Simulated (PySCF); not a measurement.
CH3BrCl2Si, SMILES Cl[Si](C)(Br)Cl. Heavy atoms are numbered as in [CH3:1][Si:2]([Cl:3])([Cl:4])[Br:5]. Hydrogens are named by the atom that carries them.

The structure is a stationary point at TPSSh-D3(BJ)/def2-SVP.

All values below come from KT2/pcSseg-1 (PySCF).

GIAO shieldings, no solvent; atoms alike by connectivity are averaged. δ = σ(ref) − σ: ¹³C against TMS (σ = 185.1 ppm); ²⁹Si against TMS (σ = 361.9 ppm); ³⁵Cl against HCl (σ = 945.4 ppm); ¹H against TMS (σ = 31.47 ppm), references at their B3LYP-D3(BJ)/def2-TZVP geometries, non-relativistic (without spin–orbit terms, shifts of atoms bonded to Cl or Br come out too high).

```csv
nucleus,atoms,count,δ (ppm)
¹³C,C1 (CH3),1,18.6
²⁹Si,Si2,1,54.3
³⁵Cl,Cl3,2,189.6
¹H,H on C1,3,1.32
```
